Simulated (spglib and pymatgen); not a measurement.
Simulated powder pattern, Co Kα, λ = 1.79026 Å (kinematic, ideal powder, no thermal factors, no anomalous dispersion; the 14 strongest lines at most, above 1 %, up to 2θ = 90°):

| 2θ (°) | I/Imax (%) |
|---|---|
| 19.24 | 65 |
| 22.12 | 34 |
| 23.76 | 31 |
| 27.14 | 25 |
| 31.42 | 30 |
| 34.67 | 81 |
| 34.88 | 65 |
| 35.98 | 72 |
| 37.60 | 67 |
| 38.19 | 100 |
| 38.21 | 27 |
| 39.80 | 81 |
| 54.14 | 49 |
| 57.64 | 58 |

Question: Pick the candidate that matches the pattern.
A) Ho2CoSi2, C2/m (No. 12), a = 10.3031 Å, b = 4.1319 Å, c = 9.9111 Å, α = γ = 90.00°, β = 119.13°
B) Ho4SiGe3, Pmm2 (No. 25), a = 3.8978 Å, b = 4.2376 Å, c = 10.5898 Å, α = β = γ = 90.00°
C) Ho2SiO5, P2₁/c (No. 14), a = 9.0199 Å, b = 6.8026 Å, c = 6.6501 Å, α = γ = 90.00°, β = 105.42°
D) Tb2SiO5, P2₁/c (No. 14), a = 9.0710 Å, b = 6.9112 Å, c = 6.7040 Å, α = γ = 90.00°, β = 106.61°

Answer: C, Ho2SiO5, P2₁/c (No. 14), a = 9.0199 Å, b = 6.8026 Å, c = 6.6501 Å, α = γ = 90.00°, β = 105.42°

Other candidates: Tb2SiO5, DFT-relaxed, Materials Project mp-1208518; Ho2CoSi2, DFT-relaxed, Materials Project mp-1205777; Ho4SiGe3, DFT-relaxed, Materials Project mp-1223846.

The structure is the DFT-relaxed one (GGA, GGA+U or r2SCAN) of Materials Project entry mp-17065. Analysis: spglib and pymatgen, 0.01 Å.
